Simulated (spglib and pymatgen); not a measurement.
**Ce(SiRu)₂: one structure**

This cell was written in a non-standard basis with a shifted origin.

```xyz
10
Lattice="0.0000 -4.1971 9.7002 2.0985 2.0985 4.8501 -2.0985 2.0985 4.8501" Properties=species:S:1:pos:R:3 pbc="T T T"
Ce     0.9435    -0.0131     7.1400
Ce    -1.1551    -2.1116    11.9901
Ru     0.9435    -2.1116    14.4152
Ru    -1.1551    -0.0131     9.5651
Ru     0.9435    -2.1116     9.5651
Ru     0.9435     2.0854     9.5651
Si    -1.1551     2.0855     5.8349
Si     0.9435    -0.0131    10.6850
Si     0.9435    -0.0131    13.2953
Si    -1.1551     2.0855     8.4452
```

**Question.** Reduce this cell to its standard setting and name the space group.

**Answer.** Tetragonal, point group 4/mmm, Pearson symbol tI10; the primitive cell holds 5 atoms. Sites, in one of the equivalent choices of origin:

Space group I4/mmm (No. 139); a = b = 4.1971 Å, c = 9.7002 Å, α = β = γ = 90.00°

| atom | site | symmetry | x | y | z |
|---|---|---|---|---|---|
| Ce | 2a | 4/mmm | 0.0000 | 0.0000 | 0.0000 |
| Si | 4e | 4mm | 0.0000 | 0.0000 | 0.3655 |
| Ru | 4d | -4m2 | 0.0000 | 0.5000 | 0.2500 |

Structure: Materials Project mp-3566, relaxed with DFT. Analysis: spglib and pymatgen, 0.01 Å.
